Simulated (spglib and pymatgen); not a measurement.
Space group R-3c, hexagonal axes (No. 167); a = 5.1432 Å, b = 5.1432 Å, c = 13.8875 Å, α = 90.00°, β = 90.00°, γ = 120.00°

| atom | site | symmetry | x | y | z |
|---|---|---|---|---|---|
| Rh | 12c | 3. | 0.0000 | 0.0000 | 0.1508 |
| O | 18e | .2 | 0.2999 | 0.2999 | 0.7500 |

**Question.** Compute the powder pattern for Cu Kα1 radiation (λ = 1.54056 Å).

**Answer.** Simulated powder pattern, Cu Kα1, λ = 1.54056 Å (kinematic, ideal powder, no thermal factors, no anomalous dispersion; the 30 strongest lines at most, above 1 %, up to 2θ = 90°):

| 2θ (°) | I/Imax (%) | hkl |
|---|---|---|
| 23.71 | 43 | (0 1 -1 2) |
| 32.68 | 89 | (1 0 -1 4) |
| 34.86 | 100 | (1 1 -2 0) |
| 38.88 | 11 | (0006) |
| 40.08 | 6.0 | (1 1 -2 3) |
| 42.60 | 5.3 | (2 0 -2 2) |
| 48.52 | 34 | (0 2 -2 4) |
| 53.20 | 61 | (1 1 -2 6) |
| 56.17 | 5.4 | (1 2 -3 2) |
| 56.88 | 2.5 | (0 1 -1 8) |
| 61.13 | 31 | (2 1 -3 4) |
| 62.50 | 29 | (3 0 -3 0) |
| 71.04 | 15 | (1 0 -1 10) |
| 73.61 | 11 | (2 2 -4 0) |
| 76.10 | 11 | (3 0 -3 6)+(0 3 -3 6) |
| 78.59 | 2.9 | (3 1 -4 2) |
| 79.19 | 1.4 | (1 2 -3 8) |
| 81.64 | 9.3 | (0 2 -2 10) |
| 82.88 | 11 | (1 3 -4 4) |
| 86.52 | 14 | (2 2 -4 6) |
| 88.95 | 1.4 | (0 4 -4 2) |

Structure: Materials Project mp-542734, relaxed with DFT. Analysis: spglib and pymatgen, 0.01 Å.
